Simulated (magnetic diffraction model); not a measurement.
# YbMg₃: what an assumed order does to the neutron pattern

Space group Fm-3m (no. 225), a = 7.3280 Å.

| site | atom | x | y | z |
| --- | --- | --- | --- | --- |
| 4a | Yb | 0 | 0 | 0 |
| 8c | Mg | 1/4 | 1/4 | 3/4 |
| 4b | Mg | 1/2 | 0 | 0 |

This is a made-up structure (elements placed in a structure type, unrelaxed), so the numbers test the method and describe no known phase.

Only Yb is taken to order (form factors of Yb3+); orders and moment sizes are assumed, and not adapted to the symmetry. Radiation: neutrons of λ = 4.2 Å, 8° to 80°; isotropic B of 0.35 Å² (Yb) and 0.77 Å² (Mg). The intensities are simulated: I ∝ L Σ (|F_N|² + |F_M⊥|²) for unpolarised neutrons, with F_M = 2.695 fm/μB × Σ f(s) S exp(2πi Q·r) exp(−B s²) at Q = H ± k (one set where k and −k are equivalent), only the part normal to Q counting and L = 1/(sin²θ cos θ). For collinear order S is the moment m, which repeats by lattice and centring translations R with the sign exp(−2πi k·R). Form factors are spin-only for 3d ions and dipole or tabulated for f ions, scattering lengths are Sears's of 1992, and absorption is left out. A label names one of the reflections at its angle. The strongest nuclear line in the range is 100, and lines under 0.2 are left out.

Assume the order k = (1/2 1/2 1/2), collinear moments along [010], 3.4 μB on Yb.

Q: Where does magnetic intensity appear, and how strong is it?

```csv
2θ (°),index,nuclear,magnetic
28.74,(1/2 1/2 1/2),0.0,98.3
56.75,(1/2 1/2 -3/2),0.0,82.8
59.52,(1 1 1),100.0,0.0
69.94,(2 0 0),59.6,0.0
77.30,(3/2 3/2 -1/2),0.0,50.5
```

The strongest magnetic line in the range is (1/2 1/2 1/2) at 28.74° (98.3). On top of the Lorentz factor, which all lines share, magnetic lines fade with angle because f falls: for Yb3+ it is 0.97, 0.88, 0.76 and 0.51 at sin θ/λ = 0.1, 0.2, 0.3 and 0.5 Å⁻¹, while nuclear lengths stay constant. The order has no net moment.

[Logs are printed without paths, hosts, clocks, repeated set-up lines and the standing remarks that a program may print on its own settings, such as how far it seeks lower states.]
